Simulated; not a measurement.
# Y on Pd(110): change of the work function, part 2 of 5

Aim: the work function of Pd(110) at several coverages of Y (hollow site), and the dipole that each adsorbate carries.

Plane-wave DFT, PBE, built-in PAW (the session's first sound run).

So far, work function, upper face (eV): step 2 (the clean slab) 4.74.

## 3. Adsorbate added, k-mesh 4×6×1, coverage 0.25 ML

System of this step: YPd20 (Y/Pd(110)). The cell holds 21 atoms: 20 Pd and 1 Y. Cell: a = 7.780 Å, b = 5.501 Å, c = 26.051 Å, α = 90.0°, β = 90.0°, γ = 90.0°. Vacuum lies along c.

The clean slab as it ended is repeated in the plane and the adsorbate is set on one face; the cell's size fixes the coverage, and the k-mesh shrinks with it to keep the sampling density about even. Adsorbate and upper layers relax, since the dipole depends on the height.

The input, input.yaml:

```yaml
crystal:
  lattice:
    - [7.78, 0.0, 0.0]
    - [0.0, 5.5012907576, 0.0]
    - [0.0, 0.0, 26.0514526071]
  atoms:
    - { symbol: Pd, position: [0.0, 0.0, 0.3454701792] }
    - { symbol: Pd, position: [0.25, 0.25, 0.3982627321] }
    - { symbol: Pd, position: [0.0, 0.0, 0.4526306515] }
    - { symbol: Pd, position: [0.25, 0.25, 0.5086972389] }
    - { symbol: Pd, position: [0.0, 0.0, 0.5584965617] }
    - { symbol: Pd, position: [0.0, 0.5, 0.3454701792] }
    - { symbol: Pd, position: [0.25, 0.75, 0.3982627321] }
    - { symbol: Pd, position: [0.0, 0.5, 0.4526306515] }
    - { symbol: Pd, position: [0.25, 0.75, 0.5086972389] }
    - { symbol: Pd, position: [0.0, 0.5, 0.5584965617] }
    - { symbol: Pd, position: [0.5, 0.0, 0.3454701792] }
    - { symbol: Pd, position: [0.75, 0.25, 0.3982627321] }
    - { symbol: Pd, position: [0.5, 0.0, 0.4526306515] }
    - { symbol: Pd, position: [0.75, 0.25, 0.5086972389] }
    - { symbol: Pd, position: [0.5, 0.0, 0.5584965617] }
    - { symbol: Pd, position: [0.5, 0.5, 0.3454701792] }
    - { symbol: Pd, position: [0.75, 0.75, 0.3982627321] }
    - { symbol: Pd, position: [0.5, 0.5, 0.4526306515] }
    - { symbol: Pd, position: [0.75, 0.75, 0.5086972389] }
    - { symbol: Pd, position: [0.5, 0.5, 0.5584965617] }
    - { symbol: "Y", position: [0.25, 0.25, 0.6545298208] }
kpoints:
  mp_grid: { grid: [4, 6, 1] }
hamiltonian:
  xc: pbe
scf:
  occupations: { method: fermi_dirac, width: 0.1 }
  convergence: { dr2_threshold: 1.0e-08 }
efield:
  axis: 3
  dipole_correction: true
  ramp_position: 0.97
  ramp_width: 0.06
relax:
  f_tol: 0.02
  max_steps: 60
  constraints: [{ sites: [0, 1, 5, 6, 10, 11, 15, 16] }]
output:
  bader: true
  dos: { projected: true, e_range: [-8, 4] }
  write_potential: true
  write_density: true
  volumetric_format: npy
  elf: true
```

Started as:

```
$ dft run input.yaml --threads 4 --pin off --max-ram 12288MiB --backend cpu --events-out ev --progress --plain --runs-dir out
```

Numbers of over 12 decimals in the logs are rounded to 6 here.

The log of the run:

```text
[...]
Crystal: 21 atoms, lattice volume = 1115.003 Å³
Basis set: ecut = 420 eV, 21755 PW (Γ), exchange–correlation on 108×80×360 points (8 copies of the dense FFT grid, shifted against one another)
Bands: 223, of which v1, the nominal top of the filled ones, is band 186 counted from 1 (185 counted from 0)
Symmetry: 4 space group operations
[...]
k-points: 12 of 24
[...]
SCF iter   1: F=—  HF=-143297.561754 eV  |F-HF|=—  |Δ(HF+E_count)|=         —  Δρ=8.65e-3  dr2=6.44e0  ethr=1.77e-3  p=0.415 e·Å  D=6.74e-2 V/Å  ΔV_dip=-1.75 eV  dr2_dipole=1.10e-2  V_vac-E_F(+/−)=2.77/4.52 eV  ⟨swp⟩=7.5  Hψ=11188  notcnv=0  defer=86
[...]
SCF iter  13: F=-143297.396026 eV  HF=-143297.396026 eV  |F-HF|=3.45e-8  |Δ(HF+E_count)|=   1.71e-7  Δρ=4.39e-7  dr2=4.50e-9  ethr=2.70e-12  p=0.430 e·Å  D=6.97e-2 V/Å  ΔV_dip=-1.82 eV  dr2_dipole=4.94e-11  V_vac-E_F(+/−)=3.00/4.82 eV  ⟨swp⟩=23.8  Hψ=18822  notcnv=0
SCF 1 converged in 13 iterations: F = -143297.396026 eV  dr2 = 4.50e-9
[...]
relax step   1: F+E_penalty+E_count = -143297.39602631 eV  Δ(F+E_penalty+E_count) = +0.000e0 eV  max|allowed force component| = 3.155e0 eV/Å  Δτ_max = 0.0000 Å  (13 SCF iters, accepted)
[...]
SCF iter   1: F=—  HF=-143298.207746 eV  |F-HF|=—  |Δ(HF+E_count)|=         —  Δρ=3.13e-3  dr2=3.57e-1  ethr=6.20e-5  p=0.430 e·Å  D=6.97e-2 V/Å  ΔV_dip=-1.82 eV  dr2_dipole=5.39e-2  V_vac-E_F(+/−)=3.02/4.84 eV  ⟨swp⟩=2.0  Hψ=8988  notcnv=0  defer=169
[...]
eigensolver tolerance schedule calibrated: the retry pair's looser diagonalisation under-reported the residual by θ = 0.36 (0.21/decade); ethr = c·dr2/N_el runs at the constant in force after the calibration composes with the one it found (an armed cap, an earlier calibration), c = 2.3e-2
[...]
SCF iter   2: F=—  HF=-143298.196008 eV  |F-HF|=—  |Δ(HF+E_count)|=   1.17e-2  Δρ=1.45e-3  dr2=5.00e-2  ethr=2.20e-5  p=0.460 e·Å  D=7.46e-2 V/Å  ΔV_dip=-1.94 eV  dr2_dipole=1.98e-3  V_vac-E_F(+/−)=2.89/4.84 eV  ⟨swp⟩=2.1  Hψ=4314  notcnv=0  defer=169
[...]
SCF iter  12: F=-143298.189424 eV  HF=-143298.189424 eV  |F-HF|=6.43e-9  |Δ(HF+E_count)|=   2.09e-8  Δρ=4.57e-7  dr2=6.22e-9  ethr=1.00e-12  p=0.459 e·Å  D=7.46e-2 V/Å  ΔV_dip=-1.94 eV  dr2_dipole=1.38e-11  V_vac-E_F(+/−)=2.89/4.83 eV  ⟨swp⟩=14.7  Hψ=17373  notcnv=0
SCF 2 converged in 12 iterations: F = -143298.189424 eV  dr2 = 6.22e-9
[...]
relax step   2: F+E_penalty+E_count = -143298.18942411 eV  Δ(F+E_penalty+E_count) = -7.934e-1 eV  max|allowed force component| = 3.341e0 eV/Å  Δτ_max = 0.1950 Å  (12 SCF iters, accepted)
SCF iter   1: F=—  HF=-143298.964581 eV  |F-HF|=—  |Δ(HF+E_count)|=         —  Δρ=2.91e-3  dr2=2.16e-1  ethr=9.06e-4  p=0.459 e·Å  D=7.46e-2 V/Å  ΔV_dip=-1.94 eV  dr2_dipole=1.26e-2  V_vac-E_F(+/−)=2.90/4.85 eV  ⟨swp⟩=4.0  Hψ=6781  notcnv=0  defer=171
[...]
SCF iter  11: F=-143298.948841 eV  HF=-143298.948841 eV  |F-HF|=1.59e-8  |Δ(HF+E_count)|=   2.53e-8  Δρ=7.38e-7  dr2=9.59e-9  ethr=2.70e-12  p=0.489 e·Å  D=7.94e-2 V/Å  ΔV_dip=-2.07 eV  dr2_dipole=2.88e-11  V_vac-E_F(+/−)=2.77/4.84 eV  ⟨swp⟩=14.8  Hψ=18022  notcnv=0
SCF 3 converged in 11 iterations: F = -143298.948841 eV  dr2 = 9.59e-9
relax step   3: F+E_penalty+E_count = -143298.94884128 eV  Δ(F+E_penalty+E_count) = -7.594e-1 eV  max|allowed force component| = 3.247e0 eV/Å  Δτ_max = 0.1950 Å  (11 SCF iters, accepted)
[...]
relax step   4: F+E_penalty+E_count = -143299.63163885 eV  Δ(F+E_penalty+E_count) = -6.828e-1 eV  max|allowed force component| = 2.771e0 eV/Å  Δτ_max = 0.1962 Å  (11 SCF iters, accepted)
[...]
relax step   5: F+E_penalty+E_count = -143300.13348983 eV  Δ(F+E_penalty+E_count) = -5.019e-1 eV  max|allowed force component| = 1.874e0 eV/Å  Δτ_max = 0.1950 Å  (12 SCF iters, accepted)
[...]
relax step   6: F+E_penalty+E_count = -143300.38275527 eV  Δ(F+E_penalty+E_count) = -2.493e-1 eV  max|allowed force component| = 1.179e0 eV/Å  Δτ_max = 0.2000 Å  (13 SCF iters, accepted)
[...]
relax step   7: F+E_penalty+E_count = -143300.48972622 eV  Δ(F+E_penalty+E_count) = -1.070e-1 eV  max|allowed force component| = 5.447e-1 eV/Å  Δτ_max = 0.1969 Å  (12 SCF iters, accepted)
[...]
relax step   8: F+E_penalty+E_count = -143300.50522123 eV  Δ(F+E_penalty+E_count) = -1.550e-2 eV  max|allowed force component| = 2.121e-1 eV/Å  Δτ_max = 0.0699 Å  (11 SCF iters, accepted)
SCF iter   1: F=—  HF=-143300.511480 eV  |F-HF|=—  |Δ(HF+E_count)|=         —  Δρ=8.03e-4  dr2=6.93e-3  ethr=2.73e-5  p=0.423 e·Å  D=6.87e-2 V/Å  ΔV_dip=-1.79 eV  dr2_dipole=5.91e-4  V_vac-E_F(+/−)=3.03/4.82 eV  ⟨swp⟩=3.0  Hψ=5048  notcnv=0  defer=191
[...]
SCF iter  10: F=-143300.510009 eV  HF=-143300.510009 eV  |F-HF|=1.49e-8  |Δ(HF+E_count)|=   6.80e-8  Δρ=3.91e-7  dr2=3.30e-9  ethr=2.70e-12  p=0.417 e·Å  D=6.78e-2 V/Å  ΔV_dip=-1.76 eV  dr2_dipole=2.18e-10  V_vac-E_F(+/−)=3.05/4.82 eV  ⟨swp⟩=12.0  Hψ=16869  notcnv=0
SCF 9 converged in 10 iterations: F = -143300.510009 eV  dr2 = 3.30e-9
relax step   9: F+E_penalty+E_count = -143300.51000912 eV  Δ(F+E_penalty+E_count) = -4.788e-3 eV  max|allowed force component| = 1.309e-2 eV/Å  Δτ_max = 0.0224 Å  (10 SCF iters, accepted)
NSCF: frozen V_eff on 12 k-points
[...]
WARN: The output density's exchange-correlation potential varies sharply where the density is thin. Do not read a vacuum level from v_tot or v_xc, or from such a field of the output density. On a cell that repeats whose density bears no net charge and no dipole along the vacuum's axis use v_es (v_loc + v_h of the components); under efield.dipole_correction with no amplitude use v_es + v_field, which holds any externa [...]
SCF converged after 10 iterations
Free energy (F): -143300.510009 eV
[...]
Internal energy: -143299.292365 eV  (E = F + TS)
E sigma→0 (E₀):  -143299.901187 eV
Entropy (-TS):   -1.217644 eV (-57.983 meV/atom)
Fermi energy:    2.722609 eV
Dipole field:    D = 0.067758 V/Å  (p = 0.417521 e·Å, saw-weighted, corrected)
Work function:   Φ+ = 3.0503 eV   Φ− = 4.8155 eV
[...]
--- Forces (eV/Å), atoms counted from 1 ---
  atom   1  Pd     0.00211350    -0.00154436     0.24192850
  atom   2  Pd     0.00000000     0.00000000    -0.35615443
  atom   3  Pd    -0.00051115     0.00031684    -0.00164335
  atom   4  Pd     0.00000000     0.00000000    -0.01308998
  atom   5  Pd     0.00270499     0.00375556     0.00215048
  atom   6  Pd     0.00211350     0.00154436     0.24192850
  atom   7  Pd     0.00000000     0.00000000    -0.11579591
  atom   8  Pd    -0.00051115    -0.00031684    -0.00164335
  atom   9  Pd     0.00000000     0.00000000     0.00002246
  atom  10  Pd     0.00270499    -0.00375556     0.00215048
  atom  11  Pd    -0.00211350    -0.00154436     0.24192850
  atom  12  Pd     0.00000000     0.00000000    -0.22610002
  atom  13  Pd     0.00051115     0.00031684    -0.00164335
  atom  14  Pd     0.00000000     0.00000000    -0.00398365
  atom  15  Pd    -0.00270499     0.00375556     0.00215048
  atom  16  Pd    -0.00211350     0.00154436     0.24192850
  atom  17  Pd     0.00000000     0.00000000    -0.26177415
  atom  18  Pd     0.00051115    -0.00031684    -0.00164335
  atom  19  Pd     0.00000000     0.00000000    -0.00214732
  atom  20  Pd    -0.00270499    -0.00375556     0.00215048
  atom  21  Y      0.00000000     0.00000000     0.00927156
  max |Σ_I F_I| component: 8.88e-6 eV/Å
--- Band table (eV; the first three rows and the last of 12) ---
  k-point 0: bands = [... 182 lower, 2.7763, 2.7778, 2.7816, 2.8050, 2.8099, 2.8364, 2.8821, 2.9055, ... 33 higher]
  k-point 1: bands = [... 182 lower, 2.5867, 2.6350, 2.6860, 2.7447, 2.7454, 2.7707, 2.8774, 3.3919, ... 33 higher]
  k-point 2: bands = [... 182 lower, 2.4649, 2.5471, 2.5860, 2.7837, 2.8162, 2.8657, 2.8763, 2.9187, ... 33 higher]
  k-point 11: bands = [... 182 lower, 2.4728, 2.5119, 2.5470, 2.5600, 2.5702, 2.5780, 2.9139, 2.9314, ... 33 higher]
--- Relaxed structure (9 steps of the walk, 9 accepted, 0 SCFs on fresh bases) ---
  F+E_penalty+E_count = -143300.51000912 eV   max|allowed force component| = 1.309e-2 eV/Å
  atoms:
    - { symbol: Pd, position: [0.0, 0.0, 0.345470] }
    - { symbol: Pd, position: [0.25, 0.25, 0.3982627321] }
    - { symbol: Pd, position: [0.00166765, -0.00111392, 0.452910] }
    - { symbol: Pd, position: [0.25, 0.25, 0.507334] }
    - { symbol: Pd, position: [-0.00696961, -0.00170203, 0.562774] }
    - { symbol: Pd, position: [0.0, 0.5, 0.345470] }
    - { symbol: Pd, position: [0.25, 0.75, 0.3982627321] }
    - { symbol: Pd, position: [0.00166765, 0.501114, 0.452910] }
    - { symbol: Pd, position: [0.25, 0.75, 0.513782] }
    - { symbol: Pd, position: [-0.00696961, 0.501702, 0.562774] }
    - { symbol: Pd, position: [0.5, 0.0, 0.345470] }
    - { symbol: Pd, position: [0.75, 0.25, 0.3982627321] }
    - { symbol: Pd, position: [0.498332, -0.00111392, 0.452910] }
    - { symbol: Pd, position: [0.75, 0.25, 0.507969] }
    - { symbol: Pd, position: [0.506970, -0.00170203, 0.562774] }
    - { symbol: Pd, position: [0.5, 0.5, 0.345470] }
    - { symbol: Pd, position: [0.75, 0.75, 0.3982627321] }
    - { symbol: Pd, position: [0.498332, 0.501114, 0.452910] }
    - { symbol: Pd, position: [0.75, 0.75, 0.506818] }
    - { symbol: Pd, position: [0.506970, 0.501702, 0.562774] }
    - { symbol: Y, position: [0.25, 0.25, 0.609521] }
--- Bader charges: 21 sites ---
  site symbol  charge [e]  shift [e]
     0     Pd     -0.0123     0.0000
     1     Pd     -0.0095     0.0000
     2     Pd      0.0131     0.0000
     3     Pd     -0.1236     0.0000
     4     Pd     -0.3044     0.0000
     5     Pd     -0.0123     0.0000
     6     Pd     -0.0001     0.0000
     7     Pd      0.0131     0.0000
     8     Pd     -0.0280     0.0000
     9     Pd     -0.3044     0.0000
    10     Pd     -0.0123     0.0000
    11     Pd      0.0008     0.0000
    12     Pd      0.0131     0.0000
    13     Pd     -0.0355     0.0000
    14     Pd     -0.3044     0.0000
    15     Pd     -0.0123     0.0000
    16     Pd     -0.0015     0.0000
    17     Pd      0.0131     0.0000
    18     Pd     -0.0569     0.0000
    19     Pd     -0.3045     0.0000
    20      Y      1.4686     0.0000
  estimated error of the sums over rays = 3.7e-4 e
```

Run time: 16 min. Hardware: 4 threads of Intel Xeon Platinum 8259CL at 2.50GHz (Skylake/Cascade Lake), shared host; peak memory 6.2 GiB; 61 min of CPU time.

Relaxation path:

| step | energy less that of the first step (eV) | largest force component (eV/Å) |
| --- | --- | --- |
| 1 | 0.0000 | 3.1545 |
| 2 | -0.7934 | 3.3409 |
| 3 | -1.5528 | 3.2467 |
| 4 | -2.2356 | 2.7714 |
| 5 | -2.7375 | 1.8744 |
| 6 | -2.9867 | 1.1786 |
| 7 | -3.0937 | 0.5447 |
| 8 | -3.1092 | 0.2121 |
| 9 | -3.1140 | 0.0131 |

Forces are held to the 4 operations that the run works with; a distortion that breaks them can't arise in this run.

The atoms that moved most (Å):

| atom | dx | dy | dz | length |
| --- | --- | --- | --- | --- |
| Y21 | 0.000 | 0.000 | -1.173 | 1.173 |
| Pd9 | 0.000 | 0.000 | 0.132 | 0.132 |
| Pd10 | -0.054 | 0.009 | 0.111 | 0.124 |
| Pd5 | -0.054 | -0.009 | 0.111 | 0.124 |
| Pd20 | 0.054 | 0.009 | 0.111 | 0.124 |
| Pd15 | 0.054 | -0.009 | 0.111 | 0.124 |
| Pd19 | 0.000 | 0.000 | -0.049 | 0.049 |
| Pd4 | 0.000 | 0.000 | -0.036 | 0.036 |

The relaxed structure:

```
Pd Y
1.0
     7.78000    0.00000    0.00000
     0.00000    5.50129    0.00000
     0.00000    0.00000   26.05145
Pd Y
20 1
Direct
  0.00000 0.00000 0.34547
  0.25000 0.25000 0.39826
  0.00167 0.99889 0.45291
  0.25000 0.25000 0.50733
  0.99303 0.99830 0.56277
  0.00000 0.50000 0.34547
  0.25000 0.75000 0.39826
  0.00167 0.50111 0.45291
  0.25000 0.75000 0.51378
  0.99303 0.50170 0.56277
  0.50000 0.00000 0.34547
  0.75000 0.25000 0.39826
  0.49833 0.99889 0.45291
  0.75000 0.25000 0.50797
  0.50697 0.99830 0.56277
  0.50000 0.50000 0.34547
  0.75000 0.75000 0.39826
  0.49833 0.50111 0.45291
  0.75000 0.75000 0.50682
  0.50697 0.50170 0.56277
  0.25000 0.25000 0.60952
```

This step gave:

* energy at zero smearing: -143299.9012 eV
* work function, upper face: 3.050 eV
* work function, lower face: 4.816 eV
* dipole along the normal: 0.4175 e·Å
* step between the vacuum levels: -1.765 eV

Running mean over 1.375 Å of the planar mean; the ramp of the sawtooth is left out. Electron's electrostatic potential energy less the Fermi level against z:

| z (Å) | electron's electrostatic potential energy less the Fermi level (eV) |
| --- | --- |
| 3.5 | 4.82 |
| 4.0 | 4.82 |
| 4.5 | 4.81 |
| 5.0 | 4.81 |
| 5.5 | 4.81 |
| 6.0 | 4.80 |
| 6.5 | 4.75 |
| 7.0 | 4.56 |
| 7.5 | 3.82 |
| 8.0 | 0.964 |
| 8.5 | -3.81 |
| 9.0 | -7.20 |
| 9.5 | -8.16 |
| 10.0 | -8.32 |
| 10.5 | -8.23 |
| 11.0 | -8.05 |
| 11.5 | -8.11 |
| 12.0 | -8.00 |
| 12.5 | -7.70 |
| 13.0 | -7.89 |
| 13.5 | -8.15 |
| 14.0 | -8.23 |
| 14.5 | -8.33 |
| 15.0 | -7.10 |
| 15.5 | -3.87 |
| 16.0 | -0.880 |
| 16.5 | 0.883 |
| 17.0 | 2.09 |
| 17.5 | 2.74 |
| 18.0 | 2.94 |
| 18.5 | 3.01 |
| 19.0 | 3.03 |
| 19.5 | 3.04 |
| 20.0 | 3.05 |
| 20.5 | 3.05 |
| 21.0 | 3.05 |
| 21.5 | 3.05 |
| 22.0 | 3.05 |
| 22.5 | 3.05 |
| 23.0 | 3.05 |

The density of states has structure finer than the step of the table below, so its rows give means over 0.25 eV, whole bins alone (the curve runs from -8 to 1.98 eV). Peaks (eV: height): -2.290: 59.7, -2.170: 62.9, -1.920: 62.6, -1.200: 63.2, -0.990: 61.2, -0.300: 62.3, -0.180: 59.2.

The density of states by energy, zero at the Fermi level; means over each step:

| energy (eV) | density of states (states/eV a cell) |
| --- | --- |
| -6.50 | 0 |
| -6.25 | 0.301 |
| -6.00 | 1.70 |
| -5.75 | 1.74 |
| -5.50 | 1.94 |
| -5.25 | 2.18 |
| -5.00 | 3.19 |
| -4.75 | 13.2 |
| -4.50 | 33.1 |
| -4.25 | 36.4 |
| -4.00 | 35.4 |
| -3.75 | 37.6 |
| -3.50 | 32.0 |
| -3.25 | 39.7 |
| -3.00 | 43.5 |
| -2.75 | 39.6 |
| -2.50 | 41.5 |
| -2.25 | 53.2 |
| -2.00 | 50.4 |
| -1.75 | 37.3 |
| -1.50 | 47.4 |
| -1.25 | 48.1 |
| -1.00 | 44.8 |
| -0.75 | 47.2 |
| -0.50 | 48.1 |
| -0.25 | 51.7 |
| 0.00 | 43.5 |
| 0.25 | 8.00 |
| 0.50 | 6.98 |
| 0.75 | 7.39 |
| 1.00 | 6.19 |
| 1.25 | 7.31 |
| 1.50 | 8.75 |
| 1.75 | 10.8 |

Projected DOS per atom over height of the atomic layer and energy from the Fermi level. Layers: Pd4 Pd4 Pd4 Pd4 Pd4 Y from below.

Ten even steps from '0' (0.00 states/eV) to '9' (3.50 states/eV), each cell a mean:
```
000009
000004
000002
000001
666431
865651
755662
845572
644471
757582
554561
473552
255641
157521
135411
000000
000000
000000
000000
000000
000000
000000
```
Columns: height of the atomic layer (Å) from 9 to 15.9 (not evenly spaced); rows upwards: energy from the Fermi level (eV) from -7.96 to 1.95.

Valence density in the ca plane at fractional y = 0.250, with atoms of Pd and Y within 0.2 Å of it. It is the smooth field of the valence electrons, not physical close to the nuclei.

Ten steps, logarithmic in the rise over the least value, from '0' (0 e/Å³) to '9' (13 e/Å³), each cell a mean:
```
00112221111222211112221100000000000000000000
00011222222222222222211000000000000000000000
00001123443212235432111000000000000000000000
00001136886322468863110000000000000000000000
00000148998522589984100000000000000000000000
00000148998522589984100000000000000000000000
00001136886322368863110000000000000000000000
00001123443212234432111000000000000000000000
00011222222222222222211100000000000000000000
00112221111222211112221100000000000000000000
00112221111222211112222110000000000000000000
00012221111222211112222110000000000000000000
00011122332222223322222222100000000000000000
00001124665322356642224554200000000000000000
00000147997422589973236776410000000000000000
00000248998522589984246776410000000000000000
00000147997422489973235776410000000000000000
00001124665322356642224554200000000000000000
00011122332222223322222222100000000000000000
00012221111222211112222110000000000000000000
00112221111222211112222110000000000000000000
```
Columns run along c (16.0 Å, from fractional 0.28 to 0.89 of the cell), rows up along a (7.8 Å). Atoms in or near the plane, at fractional coordinates: Pd at (0.40, 0.25), Pd at (0.51, 0.25), Pd at (0.40, 0.75), Pd at (0.51, 0.75), Y at (0.61, 0.25).

Electrostatic potential energy in the ca plane at fractional y = 0.250, with atoms of Pd and Y within 0.2 Å of it. With pseudopotentials it is smooth inside the atoms' cores, unlike the true potential.

Ten even steps from '0' (-51 eV) to '9' (7 eV), each cell a mean:
```
99999999999999999999999999999999999999999999
99999999999999999999999999999999999999999999
99999998668999976689999999999999999999999999
99999984114899741258999999999999999999999999
99999971001699610027999999999999999999999999
99999971001699610027999999999999999999999999
99999984114899741258999999999999999999999999
99999998778999987789999999999999999999999999
99999999999999999999999999999999999999999999
99999999999999999999999999999999999999999999
99999999999999999999999999999999999999999999
99999999999999999999999999999999999999999999
99999999889999988899988778899999999999999999
99999986446899864478985325789999999999999999
99999972002799620037862001588999999999999999
99999961001698500027850000478999999999999999
99999973002799620037862001588999999999999999
99999986446899864478985335789999999999999999
99999999889999988899988778899999999999999999
99999999999999999999999999999999999999999999
99999999999999999999999999999999999999999999
```
Columns run along c (16.0 Å, from fractional 0.28 to 0.89 of the cell; values clipped at the 3rd and 97th percentile), rows up along a (7.8 Å). Atoms in or near the plane, at fractional coordinates: Pd at (0.40, 0.25), Pd at (0.51, 0.25), Pd at (0.40, 0.75), Pd at (0.51, 0.75), Y at (0.61, 0.25).

ELF in the ca plane at fractional y = 0.250, with atoms of Pd and Y within 0.2 Å of it. It is the smooth field of the valence electrons, not physical close to the nuclei.

Values, 11 rows by 16 columns, each cell a mean:
```
0.10 0.19 0.19 0.17 0.20 0.18 0.18 0.21 0.21 0.16 0.06 0.02 0.00 0.00 0.00 0.00
0.06 0.17 0.27 0.38 0.20 0.29 0.36 0.21 0.13 0.06 0.02 0.00 0.00 0.00 0.00 0.00
0.03 0.14 0.40 0.42 0.25 0.42 0.43 0.21 0.08 0.02 0.00 0.00 0.00 0.00 0.00 0.00
0.05 0.16 0.30 0.44 0.21 0.34 0.41 0.20 0.12 0.05 0.01 0.00 0.00 0.00 0.00 0.00
0.09 0.19 0.20 0.18 0.20 0.19 0.19 0.21 0.20 0.13 0.05 0.01 0.00 0.00 0.00 0.00
0.11 0.20 0.18 0.16 0.20 0.18 0.16 0.22 0.25 0.16 0.08 0.03 0.01 0.00 0.00 0.00
0.09 0.18 0.21 0.23 0.20 0.21 0.22 0.23 0.27 0.18 0.06 0.05 0.01 0.00 0.00 0.00
0.05 0.15 0.35 0.46 0.23 0.39 0.44 0.28 0.73 0.65 0.08 0.06 0.02 0.00 0.00 0.00
0.04 0.14 0.38 0.45 0.24 0.40 0.44 0.31 0.72 0.69 0.08 0.06 0.02 0.00 0.00 0.00
0.08 0.18 0.23 0.29 0.20 0.24 0.27 0.23 0.37 0.27 0.06 0.05 0.02 0.00 0.00 0.00
0.10 0.20 0.19 0.16 0.20 0.18 0.17 0.23 0.24 0.13 0.08 0.04 0.01 0.00 0.00 0.00
```
Columns run along c (16.0 Å, from fractional 0.28 to 0.89 of the cell), rows up along a (7.8 Å). Atoms in or near the plane, at fractional coordinates: Pd at (0.40, 0.25), Pd at (0.51, 0.25), Pd at (0.40, 0.75), Pd at (0.51, 0.75), Y at (0.61, 0.25).

The relaxation took 9 steps and lowered the energy by 3.1 eV; the largest force on the free atoms ends at 0.013 eV/Å.

By hand: a sheet of dipoles makes a step −p/(ε₀A) in the electron's potential. With e/ε₀ = 180.95 V·Å, p = 0.4175 e·Å and A = 42.80 Å², that is −180.95 × (0.4175) / 42.80 = -1.765 eV, and the two vacuum levels of the run differ by -1.765 eV.

The covered face has 3.05 eV, -1.69 eV against the clean one; the bare back face has moved by +0.08 eV, a measure of how thin the slab is.

(Continued in part 3 of 5.)

[Logs are printed without paths, hosts, clocks, repeated set-up lines and the standing remarks that a program may print on its own settings, such as how far it seeks lower states.]

[Hosts, paths, dates, database ids (printed as entryN), source tags and the programs' standing remarks are cut or masked in the printed files.]

[Maps of the electrostatic potential energy from the program leave out the sawtooth potential of an applied field or a dipole correction, so their vacuum need not be flat; planar profiles and work functions include it.]
